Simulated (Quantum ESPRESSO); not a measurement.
Quadrupole interaction in Rb2ScTlCl6

```
Rb2ScTlCl6
1.0
    0.00000     5.56058     5.56058
    5.56058     0.00000     5.56058
    5.56058     5.56058     0.00000
Rb Sc Tl Cl
2 1 1 6
Cartesian
  8.34087   8.34087   8.34087
  2.78029   2.78029   2.78029
  0.00000   0.00000   0.00000
  5.56058   5.56058   5.56058
  2.49881   5.56058   5.56058
  8.62235   5.56058   5.56058
  5.56058   2.49881   5.56058
  5.56058   8.62235   5.56058
  5.56058   5.56058   2.49881
  5.56058   5.56058   8.62235
```
The geometry is a computed Materials Project entry, not a measured one. It is Rb2ScTlCl6 in Fm-3m; whether this form has been observed was not checked. Stability against distortions was not tested. The run has no spin polarisation.

Computed: field gradients by a PBE PAW density (pw.x of a modified build of Quantum ESPRESSO, JTH datasets) with the all-electron reconstruction of Petrilli and co-workers, 25 Ha, k-mesh 4×4×4 through Γ.

```tsv
site	site symmetry	Vzz (10²¹ V/m²)	η_Q	∣C_Q∣ (MHz)
Rb (atoms 1, 2)	-43m	0	–	0 (⁸⁵Rb)
Sc (atom 3)	m-3m	0	–	0 (⁴⁵Sc)
Tl (atom 4)	m-3m	0	–	–
Cl (atoms 5, 6, 7, 8, 9, 10)	4mm	6.00	0.00	11.8 (³⁵Cl)
```

Quadrupole moments taken as inputs (sizes, barn, from the tables of PySCF and pymatgen): ⁸⁵Rb 0.276, ⁴⁵Sc 0.22, ³⁵Cl 0.0817.

Convention: |Vzz| is the largest principal value, η_Q = (Vxx − Vyy)/Vzz, |C_Q| = |eQVzz/h|. Cores are frozen. Against all-electron runs on small test molecules, this scheme's |Vzz| missed by −3 to −9 % on Cl.
